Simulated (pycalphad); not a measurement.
Source of the numbers: pycalphad with the COST 507 light-alloy database (1999); pressure 1 atm. The data set is of 1999 and partly superseded. Amounts are mole fractions of atoms.

### Question
Give the equilibrium state of Al-3.01Sn (at.%) at 347 °C.

### Answer
```
T = 620.00 K, P = 101325 Pa, N = 1 mol of atoms
G = -21429 J/mol, H = 8816 J/mol, S = 48.78 J/(mol K)  (SER reference)
chemical potentials (J/mol): Al -20932, Sn -37426
phase             fraction      x(Al)      x(Sn)
FCC_A1              0.9679     0.9997   0.000275
LIQUID              0.0321     0.0718     0.9282
```

### Question
Give the equilibrium state of Al-3.01Sn (at.%) at 107 °C.

### Answer
```
T = 380.00 K, P = 101325 Pa, N = 1 mol of atoms
G = -11272 J/mol, H = 2050 J/mol, S = 35.06 J/(mol K)  (SER reference)
chemical potentials (J/mol): Al -11009, Sn -19736
phase             fraction      x(Al)      x(Sn)
FCC_A1              0.9699     1.0000   7.87e-07
BCT_A5              0.0301     0.0015     0.9985
```

FCC_A1 is fcc; BCT_A5 is bct (Sn).
